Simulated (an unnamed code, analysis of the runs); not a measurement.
# Conductance against length: chain of 1 thiophene ring with isocyanide ends, between Au (111) faces with adatoms, and longer members, part 2 of 5

Aim: the decay constant of the conductance with molecular length.

unnamed code; DFT PBE, plane waves, PAW; relaxation of a junction, electrodes held but for their tips (the session's first sound run).

So far. Step 2 (Relaxing the junction, 85 atoms, molecule …): The largest force component on a free atom ends at 0.040 eV/Å, under the limit of 0.05. The apex atoms end 11.48 Å apart, and their nearest bridge atoms lie at 1.98 Å (Au–C) and 1.98 Å (Au–C).

## 3. Transmission between the leads, 85 atoms, molecule oligothiophene 1, isocyanide ends, units 1

This step: DFT PBE, plane waves, PAW; transmission of a junction between electrodes (unnamed code).

The cell is now read as a scatterer between two semi-infinite leads, named by two sites one period apart. The scattering states in its self-consistent potential are matched to the leads' states at each energy. A mesh across the current samples the surface zone of the faces.

input.yaml

```yaml
crystal:
  lattice:
    - [8.8246926292, 0.0, 0.0]
    - [4.4123463146, 7.6424079975, 0.0]
    - [0.0, 0.0, 32.8630356646]
  atoms:
    - { symbol: Au, position: [0.722222222, 0.722222222, 0.0] }
    - { symbol: Au, position: [0.722222222, 0.055555556, 0.0] }
    - { symbol: Au, position: [0.722222222, 0.388888889, 0.0] }
    - { symbol: Au, position: [0.055555556, 0.722222222, 0.0] }
    - { symbol: Au, position: [0.0555555555, 0.055555556, 0.0] }
    - { symbol: Au, position: [0.0555555555, 0.388888889, 0.0] }
    - { symbol: Au, position: [0.388888889, 0.722222222, 0.0] }
    - { symbol: Au, position: [0.3888888885, 0.055555556, 0.0] }
    - { symbol: Au, position: [0.388888889, 0.388888889, 0.0] }
    - { symbol: Au, position: [0.8333333335, 0.833333333, 0.073084457] }
    - { symbol: Au, position: [0.833333333, 0.166666667, 0.073084457] }
    - { symbol: Au, position: [0.833333333, 0.5, 0.073084457] }
    - { symbol: Au, position: [0.166666667, 0.833333333, 0.073084457] }
    - { symbol: Au, position: [0.1666666665, 0.166666667, 0.073084457] }
    - { symbol: Au, position: [0.166666667, 0.5, 0.073084457] }
    - { symbol: Au, position: [0.5, 0.833333333, 0.073084457] }
    - { symbol: Au, position: [0.5, 0.166666667, 0.073084457] }
    - { symbol: Au, position: [0.5, 0.5, 0.073084457] }
    - { symbol: Au, position: [0.9444444445, 0.944444444, 0.146168914] }
    - { symbol: Au, position: [0.944444444, 0.277777778, 0.146168914] }
    - { symbol: Au, position: [0.9444444445, 0.611111111, 0.146168914] }
    - { symbol: Au, position: [0.277777778, 0.944444444, 0.146168914] }
    - { symbol: Au, position: [0.277777778, 0.277777778, 0.146168914] }
    - { symbol: Au, position: [0.277777778, 0.611111111, 0.146168914] }
    - { symbol: Au, position: [0.6111111115, 0.944444444, 0.146168914] }
    - { symbol: Au, position: [0.611111111, 0.277777778, 0.146168914] }
    - { symbol: Au, position: [0.611111111, 0.611111111, 0.146168914] }
    - { symbol: Au, position: [0.0555555555, 0.055555556, 0.219253371] }
    - { symbol: Au, position: [0.0555555555, 0.388888889, 0.219253371] }
    - { symbol: Au, position: [0.055555556, 0.722222222, 0.219253371] }
    - { symbol: Au, position: [0.3888888885, 0.055555556, 0.219253371] }
    - { symbol: Au, position: [0.388888889, 0.388888889, 0.219253371] }
    - { symbol: Au, position: [0.388888889, 0.722222222, 0.219253371] }
    - { symbol: Au, position: [0.722222222, 0.055555556, 0.219253371] }
    - { symbol: Au, position: [0.722222222, 0.388888889, 0.219253371] }
    - { symbol: Au, position: [0.722222222, 0.722222222, 0.219253371] }
    - { symbol: Au, position: [0.4980969149, 0.5028317164, 0.2887281282] }
    - { symbol: C, position: [0.5078663243, 0.5013107685, 0.3490086035] }
    - { symbol: "N", position: [0.5216432188, 0.5009581874, 0.3850432688] }
    - { symbol: C, position: [0.5562406054, 0.5003939963, 0.4253122557] }
    - { symbol: C, position: [0.7011363438, 0.5000092756, 0.4421017886] }
    - { symbol: C, position: [0.7011456195, 0.4999907244, 0.4848137544] }
    - { symbol: C, position: [0.5566346017, 0.4996060037, 0.5016032872] }
    - { symbol: S, position: [0.4165408463, 0.5, 0.4634577715] }
    - { symbol: "N", position: [0.5226014062, 0.4990418126, 0.5418722742] }
    - { symbol: C, position: [0.5091770929, 0.4986892315, 0.5779069394] }
    - { symbol: H, position: [0.8030372609, 0.4991578753, 0.4233315264] }
    - { symbol: H, position: [0.8021951362, 0.5008421247, 0.5035840166] }
    - { symbol: Au, position: [0.5009286313, 0.4971682836, 0.6381874148] }
    - { symbol: Au, position: [0.277777778, 0.277777778, 0.707662172] }
    - { symbol: Au, position: [0.277777778, 0.611111111, 0.707662172] }
    - { symbol: Au, position: [0.277777778, 0.944444444, 0.707662172] }
    - { symbol: Au, position: [0.611111111, 0.277777778, 0.707662172] }
    - { symbol: Au, position: [0.611111111, 0.611111111, 0.707662172] }
    - { symbol: Au, position: [0.6111111115, 0.944444444, 0.707662172] }
    - { symbol: Au, position: [0.944444444, 0.277777778, 0.707662172] }
    - { symbol: Au, position: [0.9444444445, 0.611111111, 0.707662172] }
    - { symbol: Au, position: [0.9444444445, 0.944444444, 0.707662172] }
    - { symbol: Au, position: [0.388888889, 0.388888889, 0.780746629] }
    - { symbol: Au, position: [0.388888889, 0.722222222, 0.780746629] }
    - { symbol: Au, position: [0.3888888885, 0.055555556, 0.780746629] }
    - { symbol: Au, position: [0.722222222, 0.388888889, 0.780746629] }
    - { symbol: Au, position: [0.722222222, 0.722222222, 0.780746629] }
    - { symbol: Au, position: [0.722222222, 0.055555556, 0.780746629] }
    - { symbol: Au, position: [0.0555555555, 0.388888889, 0.780746629] }
    - { symbol: Au, position: [0.055555556, 0.722222222, 0.780746629] }
    - { symbol: Au, position: [0.0555555555, 0.055555556, 0.780746629] }
    - { symbol: Au, position: [0.5, 0.5, 0.853831086] }
    - { symbol: Au, position: [0.5, 0.833333333, 0.853831086] }
    - { symbol: Au, position: [0.5, 0.166666667, 0.853831086] }
    - { symbol: Au, position: [0.833333333, 0.5, 0.853831086] }
    - { symbol: Au, position: [0.8333333335, 0.833333333, 0.853831086] }
    - { symbol: Au, position: [0.833333333, 0.166666667, 0.853831086] }
    - { symbol: Au, position: [0.166666667, 0.5, 0.853831086] }
    - { symbol: Au, position: [0.166666667, 0.833333333, 0.853831086] }
    - { symbol: Au, position: [0.1666666665, 0.166666667, 0.853831086] }
    - { symbol: Au, position: [0.611111111, 0.611111111, 0.926915543] }
    - { symbol: Au, position: [0.6111111115, 0.944444444, 0.926915543] }
    - { symbol: Au, position: [0.611111111, 0.277777778, 0.926915543] }
    - { symbol: Au, position: [0.9444444445, 0.611111111, 0.926915543] }
    - { symbol: Au, position: [0.9444444445, 0.944444444, 0.926915543] }
    - { symbol: Au, position: [0.944444444, 0.277777778, 0.926915543] }
    - { symbol: Au, position: [0.277777778, 0.611111111, 0.926915543] }
    - { symbol: Au, position: [0.277777778, 0.944444444, 0.926915543] }
    - { symbol: Au, position: [0.277777778, 0.277777778, 0.926915543] }
kpoints:
  mp_grid: { grid: [4, 4, 1] }
scf:
  occupations: { method: fermi_dirac, width: 0.1 }
hamiltonian:
  xc: pbe
output:
  transmission: { leads: [[76, 0]], e_range: [-0.7, 0.7], de: 0.035, kmesh: [4, 4] }
  dos: { projected: true, e_range: [-5, 4] }
  write_potential: true
  write_density: true
  volumetric_format: npy
```

The run is started by

```bash
$ dft run input.yaml --threads 16 --pin off --max-ram 61440MiB --backend cuda --events-out ev --progress --plain --runs-dir out --max-vram 78GiB
```

Numbers of over 12 decimals in the logs are rounded to 6 here.

What it wrote:

```text
[...]
Crystal: 85 atoms, lattice volume = 2216.346 Å³
Basis set: ecut = 420 eV, 43339 PW (Γ)
Bands: 869, of which v1, the nominal top of the filled ones, is band 724 counted from 1 (723 counted from 0)
Symmetry: 2 space group operations
[...]
k-points: 7 of 16 (time reversal used)
[...]
SCF iter   1: F=—  HF=-976248.153494 eV  |F-HF|=—  |Δ(HF+E_count)|=         —  Δρ=4.36e-3  dr2=1.09e1  ethr=1.77e-3  ⟨swp⟩=6.0  Hψ=23384  notcnv=0  defer=190
[...]
SCF iter   6: F=—  HF=-976247.625851 eV  |F-HF|=—  |Δ(HF+E_count)|=   2.59e-3  Δρ=2.11e-4  dr2=1.09e-2  ethr=3.41e-6  ⟨swp⟩=1.0  Hψ=5362  notcnv=0  defer=644
[...]
SCF iter   9: F=—  HF=-976247.588956 eV  |F-HF|=—  |Δ(HF+E_count)|=   8.31e-5  Δρ=8.23e-6  dr2=4.64e-6  ethr=1.62e-8  ⟨swp⟩=2.0  Hψ=8406  notcnv=0  defer=645
[...]
SCF iter  11: F=-976247.612154 eV  HF=-976247.612154 eV  |F-HF|=1.05e-9  |Δ(HF+E_count)|=  4.66e-10  Δρ=6.80e-7  dr2=1.13e-8  ethr=6.91e-12  ⟨swp⟩=12.6  Hψ=26456  notcnv=0
SCF 1 converged in 11 iterations: F = -976247.612154 eV  dr2 = 1.13e-8
[...]
transmission: 51 of 510 steps passed
transmission: 115 of 510 steps passed
transmission: 158 of 510 steps passed
[...]
SCF converged after 11 iterations
[...]
--- Transmission ---
  basis      : 595 plane waves across, 51 finite elements along
  points     : 10, standing for a mesh of 4 x 4
  on the GPU : 9 of these points; the CPU solved the others: they were too small for the GPU, or it had no memory for them, could not solve them or had refused or failed an earlier call
  filling    : by the input's occupations and mesh, since the crystals that have channels conduct as metals do. If one of these is a semiconductor, that mesh has misplaced its level
  energies   : 41 from -0.700000 to 0.700000 eV about the Fermi level, 0.035000 eV apart; the leads are filled to 0.000000 eV, and channels, transmission and decay are at 0.000000 eV
  crystal 0  : Au9, at the sites [76, 0], period 2.4018 Å, over 19.21 Å; its Hamiltonian steps by up to 21.5 meV
    offset         : up to 0.0000 Å between an atom of the period and one for which it stands
    filled         : 0.0 meV over the level at which it is neutral
    channels       : 7.687500e0 a spin
    conductance    : 8.8296e14 S/m² at 300 K; may be off by some 0.0 % by where its bands' edges are placed, 11.4 % from the k-mesh, 0.0 % from the distance to neutral
  junction   : crystal 0 to crystal 0, -0.50 to 29.96 Å
    transmission   : 4.218482e-2 a spin
    conductance    : 5.2358e12 S/m² at 300 K (5.2061e12 on every other point, 5.2123e12 on every other energy)
    error estimate : 0.4 % from the energy spacing and 1.7 % from band edges of the leads and from resonances (wavevectors taken as independent; lower de), 5.3 % from the k-mesh, 32.0 % from the steps of its leads' Hamiltonians or their offsets (lay more layers), 0.0 % from the distance to neutral
    resistance     : 1.8986e-1 Ω µm² beyond half of each lead's own
```

The job ended after 7.7 min (1 × NVIDIA GB200 with 16 threads of Arm Neoverse V2, shared host; peak memory 17 GiB; 74 min of CPU time).

The column dr2 measures how far the density is from self-consistency, as an energy; F and HF (Harris–Foulkes) agree once it is small.

Numbers from this step:

| Item | Value |
| --- | --- |
| energy at zero smearing | -976247.1292 eV |
| transmission at the energy nearest the Fermi level, one spin | 0.04218 |
| step of the lead's Hamiltonian | 21.5 meV |
| conductance of the junction | 0.04557 G₀ |
| conductance of the bulk lead, a 3×3 cell, mean over the mesh | 7.686 G₀ |
| channels of the bulk lead, one spin, mean over the mesh | 7.688 |

Table of transmission, one spin by energy, zero at the Fermi level:

```tsv
energy (eV)	transmission, one spin
-0.700	0.00296
-0.665	0.00319
-0.595	0.00369
-0.560	0.00399
-0.490	0.00473
-0.455	0.00521
-0.420	0.00600
-0.350	0.00756
-0.315	0.00859
-0.280	0.00989
-0.210	0.0133
-0.175	0.0156
-0.105	0.0222
-0.070	0.0271
-0.035	0.0335
0.000	0.0422
0.035	0.0542
0.070	0.0712
0.105	0.0964
0.175	0.196
0.210	0.298
0.280	0.644
0.315	0.828
0.350	0.944
0.420	0.610
0.455	0.425
0.490	0.307
0.560	0.187
0.595	0.156
0.665	0.117
0.700	0.105
```

Open channels of the lead, one spin against energy, zero at the Fermi level:

```tsv
energy (eV)	open channels of the lead, one spin
-0.700	5.69
-0.665	5.81
-0.595	5.81
-0.560	5.81
-0.490	5.81
-0.455	5.81
-0.420	6.56
-0.350	6.56
-0.315	7.31
-0.280	7.69
-0.210	7.69
-0.175	7.69
-0.105	7.69
-0.070	7.69
-0.035	7.69
0.000	7.69
0.035	7.69
0.070	7.69
0.105	7.69
0.175	7.69
0.210	7.69
0.280	7.31
0.315	7.31
0.350	7.31
0.420	7.31
0.455	7.31
0.490	7.31
0.560	7.31
0.595	7.31
0.665	7.31
0.700	7.31
```

The planar mean of the electrostatic potential energy, less the Fermi level oscillates, so the rows of the table below give means over windows of 1 Å about each position, cut where the curve ends. Its maxima inside the range that stand out by 2 % of the span (Å: eV): 1.3: 0.663, 3.5: 0.747, 6.1: 0.660, 8.6: 3.25, 10.7: 4.07, 12.0: 3.19, 17.2: 2.82, 18.5: 3.13, 19.7: 4.03, 21.8: 3.28, 24.4: 0.903, 26.9: 0.933, 29.2: 0.878, 31.7: 0.900. Its minima: 2.3: -16.1, 4.8: -16.2, 7.2: -16.0, 9.6: 2.52, 11.4: 2.74, 15.8: 0.935, 17.8: 2.40, 19.0: 2.67, 21.0: 2.49, 23.4: -15.8, 25.6: -16.0, 28.2: -15.8, 30.4: -16.1.

Planar mean of the electrostatic potential energy, less the Fermi level against z; means over each step:

```tsv
z (Å)	planar mean of the electrostatic potential energy, less the Fermi level (eV)
0	-13.8
1	-2.64
2	-10.8
3	-7.87
4	-4.78
5	-13.1
6	-1.74
7	-12.7
8	-4.06
9	2.83
10	3.13
11	3.49
12	2.92
13	2.57
14	1.43
15	1.13
16	1.05
17	2.28
18	2.73
19	3.03
20	3.68
21	2.69
22	1.41
23	-12.2
24	-5.45
25	-7.01
26	-11.6
27	-2.05
28	-13.8
29	-3.30
30	-9.94
31	-8.77
32	-4.13
```

By hand: the program gives 5.2358 × 10^12 S/m² over the cell's cross-section of 67.44 Å² = 6.744 × 10^-19 m², so one cell conducts 3.531 × 10^-6 S. Divided by G0 = 2e²/h = 7.748 × 10^-5 S this is 0.0456 G0, a resistance of 283 kΩ.

The conductance is 0.0456 G₀. The value hangs on where a semilocal functional puts the molecule's levels, which is known only roughly. The lead's Hamiltonian steps by 21.5 meV, which the program lets pass, though it counts in the error estimate. The largest term of the program's error estimate is 32 %, from the steps of its leads' Hamiltonians or their offsets.

## 4. Landauer integrals, 85 atoms

This step: Landauer integrals over the computed T(E), interpolated linearly between its energies (analysis of the runs above).

Conductance and thermopower are moments of T(E) over the thermal window; sliding the window along E stands for a gate that leaves T(E) rigid.

This step gave:

| Property | Result |
| --- | --- |
| conductance at 300 K, interpolated from T(E) | 0.04589 G₀ |
| thermopower at 300 K | -56.44 μV/K |
| Lorenz number over L0 | 1.165 |

T(E) held rigid; rough near sharp steps of T(E). The conductance at 300 K by shift of the leads' level:

```tsv
shift of the leads' level (eV)	conductance at 300 K (G₀)
-0.350	0.00774
-0.300	0.00936
-0.250	0.0115
-0.200	0.0144
-0.150	0.0184
-0.100	0.0241
-0.050	0.0326
0.000	0.0459
0.050	0.0678
0.100	0.106
0.150	0.177
0.200	0.306
0.250	0.501
0.300	0.707
0.350	0.803
```

T(E) held rigid; rough near sharp steps of T(E). Thermopower at 300 K against shift of the leads' level:

```tsv
shift of the leads' level (eV)	thermopower at 300 K (μV/K)
-0.350	-27.1
-0.300	-29.6
-0.250	-32.1
-0.200	-35.1
-0.150	-38.8
-0.100	-43.4
-0.050	-49.1
0.000	-56.4
0.050	-65.5
0.100	-75.3
0.150	-81.8
0.200	-77.1
0.250	-58.6
0.300	-32.1
0.350	0.648
```

The two levels move by half the bias each and T(E) is held rigid. Current from the zero-bias T(E) against bias:

```tsv
bias (V)	current from the zero-bias T(E) (μA)
0.000	0
0.100	0.366
0.200	0.805
0.300	1.42
0.400	2.40
0.500	4.00
0.600	6.39
0.700	9.40
0.800	12.4
```

By hand, Mott's formula: S = −(π²k²T/3e) d ln T/dE, and π²k²T/3e = 7.33 μV/K × eV at 300 K. The computed T is 0.0271 at -0.070 eV and 0.0712 at +0.070 eV, so d ln T/dE ≈ 6.90 per eV and S ≈ -50.6 μV/K, against -56.4 from the integrals.

The thermopower is -56.4 μV/K. The Lorenz ratio is 1.17, where the Wiedemann-Franz law gives 1. These values rest on a semilocal level alignment and on the mesh across the current. Moving the level by up to 0.1 eV either way gives -75 to -43 μV/K.

(Part 2 of 5 ends here.)

[Logs are printed without paths, hosts, clocks, repeated set-up lines and the standing remarks that a program may print on its own settings, such as how far it seeks lower states.]

[Hosts, paths, dates, database ids (printed as entryN), source tags and the programs' standing remarks are cut or masked in the printed files.]
